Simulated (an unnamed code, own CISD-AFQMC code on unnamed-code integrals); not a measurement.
H2Ge, SMILES `[GeH2]` (lower singlet) (charge 0, multiplicity 1). This singlet lies 0.98 eV below the relaxed triplet at the level composite: frozen-core CCSD(T) with HF/cc-pV5Z and the correlation energy extrapolated as X^-3 from cc-pVQZ and cc-pV5Z, plus phaseless AFQMC minus CCSD(T) in cc-pVTZ // PBE0-D3(BJ)/def2-TZVP (unnamed code).

Z-matrix (Å, degrees):
```
Ge
H 1 1.5945
H 1 1.5945 2 90.64
```
Charge 0, multiplicity 1.

Frozen-core correlation energies in cc-pVDZ at a geometry from PBE0-D3(BJ)/def2-TZVP, on an HF energy of -2076.44359 Ha (<S^2> = 0.00, restricted and unstable towards unrestricted orbitals). Wave-function levels are from the unnamed code, the walk from an own CISD-AFQMC code on the unnamed code integrals (time step 0.005/Ha, trial state from CCSD amplitudes, largest double 0.09).

```tsv
level	correlation energy (mHa)
MP2	-101.1
CCSD	-127.2
CCSD(T)	-130.2
CCSDTQ	-130.7
```

Q: What correlation energy does phaseless AFQMC give, and where does it lie among these levels?

A: -130.7 ± 0.1 mHa (one standard error). AFQMC minus each level: MP2 -29.5 mHa, CCSD -3.5 mHa, CCSD(T) -0.5 mHa, CCSDTQ +0.1 mHa.
